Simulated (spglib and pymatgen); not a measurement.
Space group P-3m1 (No. 164); a = b = 4.5565 Å, c = 6.9699 Å, α = β = 90.00°, γ = 120.00°

| atom | site | symmetry | x | y | z |
|---|---|---|---|---|---|
| Ba | 1b | -3m. | 0.0000 | 0.0000 | 0.5000 |
| Mg | 2d | 3m. | 0.3333 | 0.6667 | 0.1120 |
| Fe | 1a | -3m. | 0.0000 | 0.0000 | 0.0000 |
| H | 6i | .m. | 0.3188 | 0.1594 | 0.1364 |
| H | 2d | 3m. | 0.3333 | 0.6667 | 0.3908 |

The cell is strained by +3 % along [100]; perpendicular directions and fractional coordinates are kept.

**Question.** Which space group has the crystal after this change?

**Answer.** Monoclinic, point group 2/m (order 4, from 12), Pearson symbol mS24. (No energy is implied.) Sites in one of the equivalent settings:

Space group C2/m (No. 12); a = 7.892 Å, b = 4.693 Å, c = 6.970 Å, α = β = γ = 90.00°

| atom | site | symmetry | x | y | z |
|---|---|---|---|---|---|
| Ba | 2c | 2/m | 0.5000 | 0.5000 | 0.5000 |
| Mg | 4i | m | 0.3333 | 0.0000 | 0.1120 |
| Fe | 2a | 2/m | 0.0000 | 0.0000 | 0.0000 |
| H | 8j | 1 | 0.0797 | 0.2391 | 0.1364 |
| H | 4i | m | 0.3406 | 0.5000 | 0.1364 |
| H | 4i | m | 0.3333 | 0.0000 | 0.3908 |

Coordinates from mp-643264 of the Materials Project (computed, not measured). By spglib and pymatgen, symprec 0.01 Å.
